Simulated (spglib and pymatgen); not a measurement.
Space group P2₁/m (No. 11); a = 7.067 Å, b = 16.353 Å, c = 10.797 Å, α = γ = 90.00°, β = 102.22°

```json
[
 {"atom": "Te", "site": "2a", "symmetry": "-1", "x": "0.0000", "y": "0.0000", "z": "0.0000"},
 {"atom": "Te", "site": "2e", "symmetry": "m", "x": "0.0102", "y": "0.2500", "z": "0.0062"},
 {"atom": "Te", "site": "4f", "symmetry": "1", "x": "0.5071", "y": "0.1256", "z": "0.0058"},
 {"atom": "Te", "site": "4f", "symmetry": "1", "x": "0.7740", "y": "0.0013", "z": "0.3285"},
 {"atom": "Te", "site": "2e", "symmetry": "m", "x": "0.7860", "y": "0.2500", "z": "0.3306"},
 {"atom": "Te", "site": "2e", "symmetry": "m", "x": "0.2367", "y": "0.2500", "z": "0.6662"},
 {"atom": "Te", "site": "4f", "symmetry": "1", "x": "0.2818", "y": "0.1249", "z": "0.3296"},
 {"atom": "Te", "site": "4f", "symmetry": "1", "x": "0.2621", "y": "0.6232", "z": "0.3358"},
 {"atom": "As", "site": "2e", "symmetry": "m", "x": "0.3801", "y": "0.7500", "z": "0.2027"},
 {"atom": "As", "site": "2e", "symmetry": "m", "x": "0.3971", "y": "0.2500", "z": "0.1778"},
 {"atom": "As", "site": "4f", "symmetry": "1", "x": "0.3970", "y": "0.0086", "z": "0.1703"},
 {"atom": "As", "site": "4f", "symmetry": "1", "x": "0.8969", "y": "0.1291", "z": "0.1725"},
 {"atom": "As", "site": "4f", "symmetry": "1", "x": "0.1108", "y": "0.1213", "z": "0.8167"}
]
```

Question: Which lines does a powder of this crystal give with Cu Kα radiation (λ = 1.54184 Å)?

Answer: Simulated powder pattern, Cu Kα, λ = 1.54184 Å (kinematic, ideal powder, no thermal factors, no anomalous dispersion; the 30 strongest lines at most, above 1 %, up to 2θ = 90°):

```json
[
 {"2θ (°)": "8.38", "d (Å)": "10.552", "I/Imax (%)": "19", "hkl": "(001)"},
 {"2θ (°)": "16.80", "d (Å)": "5.276", "I/Imax (%)": "9.3", "hkl": "(002)+(120)"},
 {"2θ (°)": "25.32", "d (Å)": "3.517", "I/Imax (%)": "17", "hkl": "(003)+(140)"},
 {"2θ (°)": "27.58", "d (Å)": "3.235", "I/Imax (%)": "17", "hkl": "(141)"},
 {"2θ (°)": "27.72", "d (Å)": "3.218", "I/Imax (%)": "7.4", "hkl": "(-2 0 2)"},
 {"2θ (°)": "28.86", "d (Å)": "3.094", "I/Imax (%)": "48", "hkl": "(201)"},
 {"2θ (°)": "28.95", "d (Å)": "3.085", "I/Imax (%)": "100", "hkl": "(-1 4 2)"},
 {"2θ (°)": "33.90", "d (Å)": "2.644", "I/Imax (%)": "12", "hkl": "(202)"},
 {"2θ (°)": "34.04", "d (Å)": "2.633", "I/Imax (%)": "21", "hkl": "(-1 4 3)"},
 {"2θ (°)": "38.08", "d (Å)": "2.363", "I/Imax (%)": "18", "hkl": "(143)"},
 {"2θ (°)": "38.30", "d (Å)": "2.350", "I/Imax (%)": "10", "hkl": "(-2 0 4)"},
 {"2θ (°)": "40.47", "d (Å)": "2.229", "I/Imax (%)": "5.7", "hkl": "(-1 4 4)"},
 {"2θ (°)": "44.31", "d (Å)": "2.044", "I/Imax (%)": "20", "hkl": "(080)"},
 {"2θ (°)": "44.39", "d (Å)": "2.041", "I/Imax (%)": "38", "hkl": "(-3 4 1)"},
 {"2θ (°)": "45.13", "d (Å)": "2.009", "I/Imax (%)": "26", "hkl": "(144)"},
 {"2θ (°)": "45.37", "d (Å)": "1.999", "I/Imax (%)": "12", "hkl": "(-2 0 5)"},
 {"2θ (°)": "52.00", "d (Å)": "1.759", "I/Imax (%)": "11", "hkl": "(006)+(360)"},
 {"2θ (°)": "53.74", "d (Å)": "1.706", "I/Imax (%)": "16", "hkl": "(281)"},
 {"2θ (°)": "53.98", "d (Å)": "1.699", "I/Imax (%)": "8.5", "hkl": "(-4 0 3)"},
 {"2θ (°)": "56.94", "d (Å)": "1.617", "I/Imax (%)": "5.2", "hkl": "(282)"},
 {"2θ (°)": "59.98", "d (Å)": "1.542", "I/Imax (%)": "5.2", "hkl": "(-2 8 4)+(-1 0 7)"},
 {"2θ (°)": "65.29", "d (Å)": "1.429", "I/Imax (%)": "7.8", "hkl": "(-2 8 5)"},
 {"2θ (°)": "70.48", "d (Å)": "1.336", "I/Imax (%)": "8.8", "hkl": "(345)"},
 {"2θ (°)": "70.66", "d (Å)": "1.333", "I/Imax (%)": "8.8", "hkl": "(086)+(-1 12 1)"},
 {"2θ (°)": "70.94", "d (Å)": "1.329", "I/Imax (%)": "8.1", "hkl": "(-3 4 7)+(-5 2 4)"},
 {"2θ (°)": "72.17", "d (Å)": "1.309", "I/Imax (%)": "6.8", "hkl": "(-1 12 2)"},
 {"2θ (°)": "72.19", "d (Å)": "1.309", "I/Imax (%)": "6.1", "hkl": "(540)"},
 {"2θ (°)": "72.33", "d (Å)": "1.306", "I/Imax (%)": "6.9", "hkl": "(-4 8 3)"},
 {"2θ (°)": "73.98", "d (Å)": "1.281", "I/Imax (%)": "5.7", "hkl": "(-1 4 8)"},
 {"2θ (°)": "81.62", "d (Å)": "1.180", "I/Imax (%)": "6.2", "hkl": "(-3 12 1)"}
]
```

Coordinates from mp-1195735 of the Materials Project (computed, not measured). Worked out with spglib and pymatgen to 0.01 Å.
